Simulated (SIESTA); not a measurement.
Input and output of a self-consistent single point for SrTe (Fm-3m, 2 atoms in the cell) (SIESTA).

Level of theory: GGA PBE, numerical atomic orbitals TZP, PseudoDojo PBE standard norm-conserving potentials (rewritten from UPF to PSML) in SIESTA.

```yaml
crystal:
  lattice:
    - [0.00000, 3.39443, 3.39443]
    - [3.39443, 0.00000, 3.39443]
    - [3.39443, 3.39443, 0.00000]
  atoms:
    - { symbol: Sr, position: [0.00000, 0.00000, 0.00000] }
    - { symbol: Te, position: [0.50000, 0.50000, 0.50000] }
```

Reference input (self-consistent single point, DFT, GGA PBE, numerical atomic orbitals TZP, PseudoDojo PBE standard norm-conserving potentials (rewritten from UPF to PSML)): XC.functional = GGA; XC.authors = PBE; potentials = PseudoDojo PBE standard; PAO.BasisSize = TZP; PAO.EnergyShift = 0.005 Ry; MeshCutoff = 350 Ry; kgrid.MonkhorstPack = 9 9 9; OccupationFunction = FD; ElectronicTemperature = 10 K; MaxSCFIterations = 150; SCF.Mixer.Method = Pulay; SCF.Mixer.Weight = 0.1. This run's input differs from it in these lines:

```diff
@@ -28,5 +28,5 @@
 %block kgrid.MonkhorstPack
-    9   0   0  0.0
-    0   9   0  0.0
-    0   0   9  0.0
+    4   0   0  0.0
+    0   4   0  0.0
+    0   0   4  0.0
 %endblock kgrid.MonkhorstPack
```

The program printed (abridged):

```
        iscf     Eharris(eV)        E_KS(eV)     FreeEng(eV)     dDmax    Ef(eV) dHmax(eV)
   scf:    1    -3783.083455    -3784.417582    -3784.417582  1.202291 -3.886378  2.459101
   scf:    2    -3784.516561    -3784.468061    -3784.468061  0.026343 -3.802234  2.098649
   scf:    3    -3784.647641    -3784.577376    -3784.577376  0.127251 -4.424353  0.460327
   scf:    4    -3784.584491    -3784.581476    -3784.581476  0.027450 -4.835469  0.086123
   scf:    5    -3784.581689    -3784.581587    -3784.581587  0.002721 -4.812330  0.053158
   scf:    6    -3784.581717    -3784.581662    -3784.581662  0.004862 -4.771238  0.003185
   scf:    7    -3784.581663    -3784.581663    -3784.581663  0.000639 -4.773864  0.004226
   scf:    8    -3784.581663    -3784.581663    -3784.581663  0.000123 -4.773420  0.000154
   scf:    9    -3784.581663    -3784.581663    -3784.581663  0.000023 -4.773581  0.000104
SCF Convergence by DM+H criterion
max |DM_out - DM_in|         :     0.0000230110
max |H_out - H_in|      (eV) :     0.0001042416
SCF cycle converged after 9 iterations

Using DM_out to compute the final energy and forces

siesta: E_KS(eV) =            -3784.5817

siesta: E_KS - E_eggbox =     -3784.5817

siesta: Atomic forces (eV/Ang):
     1   -0.000000   -0.000000   -0.000000
     2   -0.000000    0.000000    0.000000
   Tot   -0.000000    0.000000   -0.000000
   Max    0.000000
   Res    0.000000    sqrt( Sum f_i^2 / 3N )
   Max    0.000000    constrained

Stress tensor Voigt[x,y,z,yz,xz,xy] (kbar):      -18.40      -18.40      -18.40       -0.19       -0.19       -0.19
(Free)E + p*V (eV/cell)    -3783.6833
Target enthalpy (eV/cell)    -3784.5817

siesta: Program's energy decomposition (eV):
siesta: FreeEng =     -3784.581663

   [... lines left out ...]
siesta:    -0.011485   -0.000121   -0.000121
siesta:    -0.000121   -0.011485   -0.000121
siesta:    -0.000121   -0.000121   -0.011485

siesta: Cell volume =         78.222090 Ang**3

siesta: Pressure (static):
siesta:                Solid            Molecule  Units
siesta:           0.00012509          0.00012509  Ry/Bohr**3
siesta:           0.01148541          0.01148541  eV/Ang**3
siesta:          18.40165451         18.40165451  kBar
```

The run converged in 9 iterations. Against the reference run the free energy goes up by 6.9 meV/atom, the pressure moves little (1.80 to 1.84 GPa) and the gap on the mesh moves little (2.421 to 2.416 eV).

The starting cell comes from a database of computed structures (which also holds hypothetical and non-ambient phases and stackings), without a prior relaxation at this level. Its lattice was rescaled by a random factor within 2.5 % of one. Spin-orbit coupling is off. Values carry the incompleteness of an atom-centred basis. The basis of the alkali or alkaline-earth atoms may lack their empty d shell, which can raise the gap.
